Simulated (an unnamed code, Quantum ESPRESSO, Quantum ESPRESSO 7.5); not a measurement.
## Tuning the work function of Cu(111)

Which overlayers raise and which lower the work function of Cu(111), and does electronegativity predict it?

Method: plane-wave DFT, PBE, GBRV ultrasoft pseudopotentials (geometry by the unnamed code with PAW datasets; geometry under PBE), in Quantum ESPRESSO 7.5.

**Measured values to reproduce.**

For Cu (clean (111) face), “Anisotropic work function of elemental crystals” (2019, arxiv:1902.07811) quotes earlier work: work function (clean (111) face) 4.9 eV.

### Step 1. The starting structure

The cell holds 5 atoms: 5 Cu. Its edges and angles: a = 2.553 Å, b = 2.553 Å, c = 24.337 Å, α = 90.0°, β = 90.0°, γ = 60.0°. It derives from Cu. Vacuum lies along c.

This is the clean slab. Each overlayer is one atom a surface cell, set on the fcc site and held there by symmetry.

### Step 2. Geometry from the unnamed code, clean face

The geometry comes first, from a plane-wave PAW code, so that the later runs on this slab share one structure.

Contents of input.yaml:

```yaml
crystal:
  lattice:
    - [2.5526554801, 0.0, 0.0]
    - [1.27632774, 2.2106644929, 0.0]
    - [0.0, 0.0, 24.3369378871]
  atoms:
    - { symbol: Cu, position: [0.6666666667, 0.6666666667, 0.3287184295] }
    - { symbol: Cu, position: [0.0, 0.0, 0.4143592147] }
    - { symbol: Cu, position: [0.3333333333, 0.3333333333, 0.5] }
    - { symbol: Cu, position: [0.6666666667, 0.6666666667, 0.5856407853] }
    - { symbol: Cu, position: [0.0, 0.0, 0.6712815705] }
kpoints:
  mp_grid: { grid: [12, 12, 1] }
hamiltonian:
  xc: pbe
scf:
  occupations: { method: fermi_dirac, width: 0.1 }
  convergence: { dr2_threshold: 1.0e-08 }
efield:
  axis: 3
  dipole_correction: true
  ramp_position: 0.97
  ramp_width: 0.04
relax:
  f_tol: 0.01
  constraints: [{ sites: [0, 1, 2] }]
output:
  write_potential: true
  write_density: true
  volumetric_format: npy
```

The run is started by

```sh
> dft run input.yaml --threads 4 --pin off --max-ram 8192MiB --backend cpu --events-out ev --progress --plain --runs-dir out
```

Numbers of over 12 decimals in the logs are rounded to 6 here.

Output:

```text
Engine: dft, aarch64-unknown-linux-gnu
Pseudopotentials: kind: paw
Pseudopotential: Cu, paw, valence charge 19, recommended cutoff 420 eV (normal), Cu.paw
Functional definition: PBE
  parameter kappa = 0.804
  parameter beta = 0.066725
  exchange = pbe_x(kappa = kappa, mu = beta*pi^2/3)
  correlation = pbe_c(beta = beta)
Crystal: 5 atoms, lattice volume = 137.335 Å³
Basis set: ecut = 420 eV, 2739 PW (Γ), exchange–correlation on 36×36×360 points (8 copies of the dense FFT grid, shifted against one another)
Bands: 57, of which v1, the nominal top of the filled ones, is band 48 counted from 1 (47 counted from 0)
Symmetry: 6 space group operations
k-points: 19 of 144 (time reversal used)
Non-local potential: Cu, projectors of the file, l = 0: 3, l = 1: 2, l = 2: 3, l = 3: 1
PAW form: soft (Blöchl's): semilocal exchange-correlation on the pseudo side does not see the compensation charge
PAW one-centre angular grid: Cu, 590 points (default); XC on 64 Gauss nodes
Initial density: superposition of atomic densities (neutral atoms: chi_scale 0, normalization atom), corrected by the library's trained network
Initial wavefunctions: pseudopotential atomic-orbital guess
Functional: x = pbe(κ = 0.804, μ = 0.219515), c = pbe(β = 0.066725)
SCF iter   1: F=—  HF=-33124.941248 eV  |F-HF|=—  |Δ(HF+E_count)|=         —  Δρ=1.86e-3  dr2=1.24e-2  ethr=1.77e-3  p=0.000 e·Å  D=6.46e-4 V/Å  ΔV_dip=-0.02 eV  dr2_dipole=1.27e-4  V_vac-E_F(+/−)=4.75/4.77 eV  ⟨swp⟩=7.9  Hψ=4546  notcnv=0  defer=17
efield: sawtooth ramp at fractional position 0.9700 (set: `efield.ramp_position`, or a place that a band, a saddle search or an elastic batch's reference lends), width 0.0400; the density the first Hamiltonian is built on has a dipole p = 0.000 e·Å; the dipole correction subtracts the counter field D = 6.46e-4 V/Å, which shifts the + side's vacuum level by -0.02 eV against the − side's; the planar-averaged density in the ramp window peaks in size at 8.7e-5 e/Å³
preconditioner: auto → LDOS  [metal: Δε(μ)=0.074 eV  Ē_g=8.489 eV  σ=0.100 eV  W_gap=0.18  n_scr=18 (ndim 8)  ℏωp=23.5 eV  f_vac=0.536  D(μ)=1.96/eV (n_scr^D=12)  β→1.0]
SCF iter   2: F=—  HF=-33124.946958 eV  |F-HF|=—  |Δ(HF+E_count)|=   5.71e-3  Δρ=3.44e-3  dr2=1.29e-2  ethr=1.30e-5  p=0.000 e·Å  D=9.53e-5 V/Å  ΔV_dip=-0.00 eV  dr2_dipole=2.09e-6  V_vac-E_F(+/−)=4.80/4.80 eV  ⟨swp⟩=2.9  Hψ=2417  notcnv=0  defer=32
SCF iter   3: F=—  HF=-33124.946196 eV  |F-HF|=—  |Δ(HF+E_count)|=   7.61e-4  Δρ=2.91e-3  dr2=6.86e-3  ethr=1.30e-5  p=0.000 e·Å  D=7.27e-5 V/Å  ΔV_dip=-0.00 eV  dr2_dipole=1.18e-6  V_vac-E_F(+/−)=4.77/4.77 eV  ⟨swp⟩=2.4  Hψ=1905  notcnv=0  defer=32
SCF iter   4: F=—  HF=-33124.944987 eV  |F-HF|=—  |Δ(HF+E_count)|=   1.21e-3  Δρ=4.85e-4  dr2=3.93e-4  ethr=7.22e-6  p=0.000 e·Å  D=3.23e-5 V/Å  ΔV_dip=-0.00 eV  dr2_dipole=2.75e-7  V_vac-E_F(+/−)=4.78/4.78 eV  ⟨swp⟩=2.0  Hψ=1484  notcnv=0  defer=32
SCF iter   5: F=—  HF=-33124.944907 eV  |F-HF|=—  |Δ(HF+E_count)|=   7.99e-5  Δρ=2.49e-4  dr2=7.14e-5  ethr=4.13e-7  p=0.000 e·Å  D=1.23e-5 V/Å  ΔV_dip=-0.00 eV  dr2_dipole=1.40e-8  V_vac-E_F(+/−)=4.78/4.78 eV  ⟨swp⟩=2.1  Hψ=1571  notcnv=0  defer=32
SCF iter   6: F=—  HF=-33124.944907 eV  |F-HF|=—  |Δ(HF+E_count)|=   1.65e-7  Δρ=8.54e-5  dr2=1.30e-5  ethr=7.51e-8  p=-0.000 e·Å  D=-4.68e-6 V/Å  ΔV_dip=0.00 eV  dr2_dipole=6.22e-10  V_vac-E_F(+/−)=4.79/4.79 eV  ⟨swp⟩=2.1  Hψ=1548  notcnv=0  defer=32
SCF iter   7: F=—  HF=-33124.944882 eV  |F-HF|=—  |Δ(HF+E_count)|=   2.51e-5  Δρ=4.47e-5  dr2=3.64e-6  ethr=1.37e-8  p=-0.000 e·Å  D=-7.45e-6 V/Å  ΔV_dip=0.00 eV  dr2_dipole=1.98e-9  V_vac-E_F(+/−)=4.79/4.79 eV  ⟨swp⟩=2.0  Hψ=1440  notcnv=0  defer=32
SCF iter   8: F=—  HF=-33124.944902 eV  |F-HF|=—  |Δ(HF+E_count)|=   1.99e-5  Δρ=1.39e-5  dr2=2.60e-7  ethr=3.83e-9  p=-0.000 e·Å  D=-1.16e-5 V/Å  ΔV_dip=0.00 eV  dr2_dipole=1.31e-9  V_vac-E_F(+/−)=4.79/4.79 eV  ⟨swp⟩=1.7  Hψ=1185  notcnv=0  defer=32
SCF iter   9: F=—  HF=-33124.944902 eV  |F-HF|=—  |Δ(HF+E_count)|=   3.04e-8  Δρ=3.95e-6  dr2=1.63e-8  ethr=2.74e-10  p=-0.000 e·Å  D=-9.97e-6 V/Å  ΔV_dip=0.00 eV  dr2_dipole=7.03e-10  V_vac-E_F(+/−)=4.79/4.79 eV  ⟨swp⟩=2.0  Hψ=1557  notcnv=0  defer=30
SCF iter  10: F=-33124.944902 eV  HF=-33124.944902 eV  |F-HF|=1.93e-8  |Δ(HF+E_count)|=   1.25e-7  Δρ=2.41e-6  dr2=4.88e-9  ethr=1.05e-11  p=-0.000 e·Å  D=-1.06e-5 V/Å  ΔV_dip=0.00 eV  dr2_dipole=9.26e-12  V_vac-E_F(+/−)=4.79/4.79 eV  ⟨swp⟩=9.6  Hψ=7420  notcnv=0
SCF 1 converged in 10 iterations: F = -33124.944902 eV  dr2 = 4.88e-9
  greatest PAW one-centre occupation: 1.000 electrons in one spin orbital (limit 2), on the Cu atom at site 0 (counted from 0), in its partial waves of l = 0
relax step   1: F+E_penalty+E_count = -33124.94490230 eV  Δ(F+E_penalty+E_count) = +0.000e0 eV  max|allowed force component| = 7.340e-3 eV/Å  Δτ_max = 0.0000 Å  (10 SCF iters, accepted)
NSCF: frozen V_eff on 19 k-points
the band table was solved once a step of the walk had ended and its energy, with any forces and stress, was formed, with the checks that follow a solve (5531 applications of the Hamiltonian). They found nothing against the state; the energy, forces and stress were not computed again (output.eigenvalues in the input reference)
WARN: The output density's exchange-correlation potential varies sharply where the density is thin. Do not read a vacuum level from v_tot or v_xc, or from such a field of the output density. On a cell that repeats whose density bears no net charge and no dipole along the vacuum's axis use v_es (v_loc + v_h of the components); under efield.dipole_correction with no amplitude use v_es + v_field, which holds any externa [...]
SCF converged after 10 iterations
Free energy (F): -33124.944902 eV
Harris-Foulkes:  -33124.944902 eV  (|F-HF|=1.93e-8)
Internal energy: -33124.879519 eV  (E = F + TS)
E sigma→0 (E₀):  -33124.912211 eV
Entropy (-TS):   -0.065383 eV (-13.077 meV/atom)
Fermi energy:    4.509310 eV
Dipole field:    D = -0.000016 V/Å  (p = -0.000012 e·Å, saw-weighted, corrected)
Work function:   Φ+ = 4.7929 eV   Φ− = 4.7926 eV
Levels:          The Fermi level and band energies are counted from a zero that moves with the ramp; work functions are not
--- Per-component energies (eV) ---
  E_band       = -2947.567118
  E_kinetic    = 1498.535684
  E_local      = -216731.244659  (includes V_loc(G=0)·N_el)
  E_nonlocal   = 1952.853375
  E_hartree    = 106586.553209
  E_xc         = -445.661078
  E_vxc        = -574.898921  (∫ρ·V_xc dr)
  E_paw        = -8317.995742  (= ΣΔE_a)
  E_vpaw       = -2265.916383  (= ΣTr[D̂ρ^β])
  E_aug_tail   = 0.001378  (compensation charges beyond the density's cutoff)
  E_efield     = 0.000000  (sawtooth field / dipole correction)
  E_vefield    = 0.000360  (∫n·V_field dr)
  E_ewald      = 82332.078314
  E_smearing   = -0.065383  (= −TS)
  E_closure    = 0.000000  (closes the sum)
  Σ components = -33124.944902   (vs F -33124.944902, Δ=0.00e0)
--- Forces (eV/Å), atoms counted from 1 ---
  atom   1  Cu    -0.00000000    -0.00000000    -0.00733805
  atom   2  Cu    -0.00000000    -0.00000000    -0.00560514
  atom   3  Cu     0.00000000    -0.00000000     0.00000103
  atom   4  Cu    -0.00000000     0.00000000     0.00560537
  atom   5  Cu     0.00000000     0.00000000     0.00733983
  max |Σ_I F_I| component: 3.04e-6 eV/Å
--- Band table (eV; the first three rows and the last of 19) ---
  k-point 0: bands = [... 44 lower, 2.6403, 2.8686, 2.8686, 2.9580, 2.9580, 3.5218, 4.2028, 8.6878, ... 5 higher]
  k-point 1: bands = [... 44 lower, 2.6403, 2.6518, 2.8679, 2.9449, 2.9615, 3.9762, 4.7765, 8.8628, ... 5 higher]
  k-point 2: bands = [... 44 lower, 2.6380, 2.7018, 2.8645, 2.9703, 3.3966, 4.7809, 5.9293, 9.3810, ... 5 higher]
  k-point 18: bands = [... 44 lower, 2.8939, 7.9342, 7.9342, 8.1106, 8.3822, 8.9104, 8.9104, 9.8890, ... 5 higher]
--- Relaxed structure (1 steps of the walk, 1 accepted, 0 SCFs on fresh bases) ---
  F+E_penalty+E_count = -33124.94490230 eV   max|allowed force component| = 7.340e-3 eV/Å
  atoms:
    - { symbol: Cu, position: [0.666667, 0.666667, 0.3287184295] }
    - { symbol: Cu, position: [0.0, 0.0, 0.4143592147] }
    - { symbol: Cu, position: [0.333333, 0.333333, 0.5] }
    - { symbol: Cu, position: [0.666667, 0.666667, 0.5856407853] }
    - { symbol: Cu, position: [0.0, 0.0, 0.6712815705] }
```

The job ended after 6.1 s (4 threads of Arm Neoverse V1, shared host; peak memory 0.51 GiB).

No atom moved by 0.005 Å in the relaxation.

 Held were the atoms numbered 1, 2 and 3; the forces quoted are those on the free ones.

This step gave:

```
free energy                     : -33124.9449 eV
energy at zero smearing         : -33124.9122 eV
smearing term TS                : 0.06538 eV
Fermi energy                    : 4.509 eV
symmetry operations             : 6
work function of the upper face : 4.793 eV
work function of the lower face : 4.793 eV
dipole along the normal         : -1.18e-5 e·Å
```

[end of part 1 of 8]

[Logs are printed without paths, hosts, clocks, repeated set-up lines and the standing remarks that a program may print on its own settings, such as how far it seeks lower states.]

[Hosts, paths, dates, database ids (printed as entryN), source tags and the programs' standing remarks are cut or masked in the printed files.]

[Maps of the electrostatic potential energy from the unnamed code leave out the sawtooth potential of an applied field or a dipole correction, so their vacuum need not be flat; planar profiles and work functions include it.]
